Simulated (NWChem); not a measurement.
A series in which one site is exchanged, each optimised at PBE0/def2-SVP with NWChem, gas phase unless a solvent is named. All stand in one matching conformer (torsions within 35°), which need not be the lowest. This build's default masses of Se (78.918 u) and Br (79.917 u) are each other's, which moves their modes by up to 0.6 %.

A: C=[CH][AlH][F] (C₂H₄AlF; site = F)
B: C=[CH][AlH2] (C2H5Al; site = H)
C: C=[CH][AlH][Br] (C2H4AlBr; site = Br)
D: [AlH]([CH]=C)[Cl] (C$_{2}$H$_{4}$AlCl; site = Cl)

```tsv
quantity	A	B	C	D
dipole (D), PBE0/def2-SVP	2.04	0.90	…	1.82
static polarisability, B3LYP/def2-SVPD (bohr³)	50.5	55.5	…	65.4
lowest singlet excitation, B3LYP/def2-SVPD, TDA (eV)	5.33	4.85	…	5.02
```

Complete the blanks.


- dipole (D), PBE0/def2-SVP, C: 2.06
- static polarisability, B3LYP/def2-SVPD (bohr³), C: 75.2
- lowest singlet excitation, B3LYP/def2-SVPD, TDA (eV), C: 4.88
